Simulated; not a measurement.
# Si59H60 nanodot (charge 0, multiplicity 1)

Computed with PBE-D3(BJ)/def2-SVP.

The HOMO is -5.86 eV and the dipole moment is 0.02 D. The LUMO is -2.75 eV and the HOMO–LUMO gap is 3.12 eV. The vertical ionisation energy (Delta-SCF) comes out as 6.93 eV, the vertical electron affinity (Delta-SCF) is 1.71 eV and the total energy is -17103.4927 Ha.

```xyz
119

Si    -0.0003     0.0001     0.0032
Si    -1.3619    -1.3612     1.3691
Si    -1.3653     1.3611    -1.3598
Si     1.3613    -1.3645    -1.3590
Si     1.3637     1.3650     1.3630
Si    -2.7273    -2.7266     0.0215
Si    -2.7304     0.0113    -2.7237
Si    -2.7249    -0.0110     2.7345
Si    -2.7299     2.7260    -0.0106
Si     0.0108    -2.7289    -2.7233
Si    -0.0120    -2.7248     2.7343
Si    -0.0171     2.7253    -2.7262
Si     0.0148     2.7309     2.7271
Si     2.7253    -2.7300    -0.0095
Si     2.7264    -0.0165    -2.7250
Si     2.7300     0.0164     2.7270
Si     2.7275     2.7283     0.0113
Si    -4.0750    -1.3569    -1.3485
Si    -4.0742     1.3546     1.3621
Si    -1.3577    -4.0736    -1.3489
Si    -1.3577    -1.3566    -4.0708
Si    -1.3509     1.3595     4.0776
Si    -1.3574     4.0743     1.3554
Si     1.3530    -4.0744     1.3619
Si     1.3598    -1.3512     4.0765
Si     1.3537     1.3527    -4.0706
Si     1.3524     4.0735    -1.3565
Si     4.0740    -1.3564     1.3557
Si     4.0739     1.3536    -1.3553
Si    -5.4394     0.0070    -0.0011
Si     0.0028    -5.4391     0.0008
Si    -0.0021    -0.0014    -5.4359
Si    -0.0005    -0.0018     5.4423
Si     0.0039     5.4388     0.0058
Si     5.4390     0.0040     0.0056
Si    -4.0918    -4.0914     1.3879
Si    -4.0905    -1.3735     4.1025
Si    -4.0997     1.3736    -4.0882
Si    -4.0964     4.0913    -1.3754
Si    -1.3753    -4.0879     4.1042
Si    -1.3823     4.0878    -4.0944
Si     1.3736    -4.0974    -4.0883
Si     1.3804     4.1001     4.0887
Si     4.0899    -4.0973    -1.3737
Si     4.0898    -1.3822    -4.0918
Si     4.0969     1.3827     4.0901
Si     4.0948     4.0967     1.3724
Si    -5.4540    -2.8857     2.8990
Si    -5.4602     2.8966    -2.8948
Si    -2.8876    -5.4521     2.9019
Si    -2.8960    -2.8930     5.4654
Si    -2.8996     2.8868    -5.4538
Si    -2.8925     5.4520    -2.8899
Si     2.8946    -5.4592    -2.8937
Si     2.8903    -2.8999    -5.4526
Si     2.8927     2.8964     5.4519
Si     2.9004     5.4609     2.8917
Si     5.4524    -2.8943    -2.8869
Si     5.4581     2.9019     2.8924
H     -4.9317    -2.2400    -2.2274
H     -4.9301     2.2371     2.2425
H     -2.2409    -4.9294    -2.2288
H     -2.2387    -2.2385    -4.9268
H     -2.2318     2.2413     4.9339
H     -2.2374     4.9309     2.2379
H      2.2346    -4.9311     2.2424
H      2.2430    -2.2319     4.9315
H      2.2350     2.2349    -4.9260
H      2.2319     4.9296    -2.2398
H      4.9292    -2.2360     2.2395
H      4.9292     2.2330    -2.2395
H     -6.3149     0.8719    -0.8647
H     -6.3518    -0.8383     0.8435
H      0.8651    -6.3193    -0.8609
H     -0.8449    -6.3468     0.8480
H      0.8527    -0.8564    -6.3295
H     -0.8561     0.8535    -6.3303
H      0.8480     0.8459     6.3489
H     -0.8620    -0.8634     6.3233
H      0.8660     6.3187     0.8675
H     -0.8428     6.3474    -0.8413
H      6.3195     0.8654     0.8677
H      6.3459    -0.8434    -0.8429
H     -4.9564    -4.9563     0.4996
H     -4.9550    -0.4819     4.9642
H     -4.9642     0.4819    -4.9504
H     -4.9575     4.9575    -0.4849
H     -0.4842    -4.9514     4.9678
H     -0.4930     4.9516    -4.9594
H      0.4825    -4.9612    -4.9515
H      0.4909     4.9643     4.9533
H      4.9551    -4.9603    -0.4837
H      4.9545    -0.4928    -4.9560
H      4.9613     0.4943     4.9551
H      4.9579     4.9585     0.4795
H     -6.6549    -2.2476     2.2602
H     -5.9622    -3.8916     3.9056
H     -5.9452     3.9085    -3.9072
H     -6.6763     2.2741    -2.2701
H     -2.2498    -6.6543     2.2651
H     -3.8937    -5.9577     3.9094
H     -2.2702    -2.2661     6.6791
H     -3.9073    -3.9043     5.9536
H     -2.2665     2.2538    -6.6606
H     -3.9074     3.8964    -5.9529
H     -2.2524     6.6543    -2.2554
H     -3.8998     5.9585    -3.8959
H      3.9061    -5.9474    -3.9047
H      2.2695    -6.6737    -2.2679
H      3.8994    -3.9089    -5.9492
H      2.2601    -2.2689    -6.6618
H      3.8997     3.9028     5.9585
H      2.2557     2.2593     6.6542
H      3.9122     5.9498     3.9020
H      2.2733     6.6745     2.2668
H      6.6541    -2.2553    -2.2502
H      5.9589    -3.9018    -3.8928
H      5.9480     3.9134     3.9026
H      6.6716     2.2743     2.2671
```
